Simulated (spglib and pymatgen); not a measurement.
Space group Pnma (No. 62); a = 12.672 Å, b = 8.515 Å, c = 7.900 Å, α = 90.00°, β = 90.00°, γ = 90.00°

```
atom  site  symmetry       x       y       z
----  ----  --------  ------  ------  ------
K       8d         1  0.1716  0.0044  0.5537
Ho      4c       .m.  0.0045  0.2500  0.0747
Cl      4c       .m.  0.3010  0.2500  0.3421
Cl      4c       .m.  0.1755  0.2500  0.8802
Cl      4c       .m.  0.0102  0.2500  0.4157
Cl      8d         1  0.0732  0.5434  0.1638
```

Problem. Expand the sites to the full conventional cell.

Solution. 32 atoms, in fractional coordinates:

| atom | x | y | z |
|---|---|---|---|
| K | 0.1716 | 0.0044 | 0.5537 |
| K | 0.1716 | 0.4956 | 0.5537 |
| K | 0.3284 | 0.5044 | 0.0537 |
| K | 0.3284 | 0.9956 | 0.0537 |
| K | 0.6716 | 0.0044 | 0.9463 |
| K | 0.6716 | 0.4956 | 0.9463 |
| K | 0.8284 | 0.5044 | 0.4463 |
| K | 0.8284 | 0.9956 | 0.4463 |
| Ho | 0.0045 | 0.2500 | 0.0747 |
| Ho | 0.4955 | 0.7500 | 0.5747 |
| Ho | 0.5045 | 0.2500 | 0.4253 |
| Ho | 0.9955 | 0.7500 | 0.9253 |
| Cl | 0.1990 | 0.7500 | 0.8421 |
| Cl | 0.3010 | 0.2500 | 0.3421 |
| Cl | 0.6990 | 0.7500 | 0.6579 |
| Cl | 0.8010 | 0.2500 | 0.1579 |
| Cl | 0.1755 | 0.2500 | 0.8802 |
| Cl | 0.3245 | 0.7500 | 0.3802 |
| Cl | 0.6755 | 0.2500 | 0.6198 |
| Cl | 0.8245 | 0.7500 | 0.1198 |
| Cl | 0.0102 | 0.2500 | 0.4157 |
| Cl | 0.4898 | 0.7500 | 0.9157 |
| Cl | 0.5102 | 0.2500 | 0.0843 |
| Cl | 0.9898 | 0.7500 | 0.5843 |
| Cl | 0.0732 | 0.5434 | 0.1638 |
| Cl | 0.0732 | 0.9566 | 0.1638 |
| Cl | 0.4268 | 0.0434 | 0.6638 |
| Cl | 0.4268 | 0.4566 | 0.6638 |
| Cl | 0.5732 | 0.5434 | 0.3362 |
| Cl | 0.5732 | 0.9566 | 0.3362 |
| Cl | 0.9268 | 0.0434 | 0.8362 |
| Cl | 0.9268 | 0.4566 | 0.8362 |

The structure is the DFT-relaxed one (GGA, GGA+U or r2SCAN) of Materials Project entry mp-1212046. Analysis: spglib and pymatgen, 0.01 Å.
